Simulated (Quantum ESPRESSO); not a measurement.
Rb₂LiYBr₆, space group Fm-3m (No. 225):

```
LiRb2YBr6
1.0
    0.00000     5.55035     5.55035
    5.55035     0.00000     5.55035
    5.55035     5.55035     0.00000
Rb Li Y Br
2 1 1 6
Direct
  0.75000   0.75000   0.75000
  0.25000   0.25000   0.25000
  0.50000   0.50000   0.50000
  0.00000   0.00000   0.00000
  0.74817   0.25183   0.25183
  0.25183   0.74817   0.74817
  0.25183   0.74817   0.25183
  0.74817   0.25183   0.74817
  0.25183   0.25183   0.74817
  0.74817   0.74817   0.25183
```
The geometry is a computed Materials Project entry, not a measured one. It is Rb2LiYBr6 in Fm-3m; whether this form has been observed was not checked. Stability against distortions was not tested. The run has no spin polarisation.

| site | Wyckoff letter | site symmetry |
|---|---|---|
| Rb | c | -43m |
| Li | b | m-3m |
| Y | a | m-3m |
| Br | e | 4mm |

Cores are frozen. Against all-electron runs on small test molecules, this scheme's |Vzz| missed by −5 % on Br.

Question: Where does symmetry force the field gradient to vanish or to be axial, and what does the PAW reconstruction of the field gradient on a scalar-relativistic PBE ground state (a modified build of Quantum ESPRESSO, JTH datasets) give?

Answer: 
```csv
site,by symmetry,Vzz (a.u.),η_Q
Rb,vanishes (cubic site),0,–
Li,vanishes (cubic site),0,–
Y,vanishes (cubic site),0,–
Br,"axial, η = 0 (an axis of order 3 or more)",1.123,0.00
```
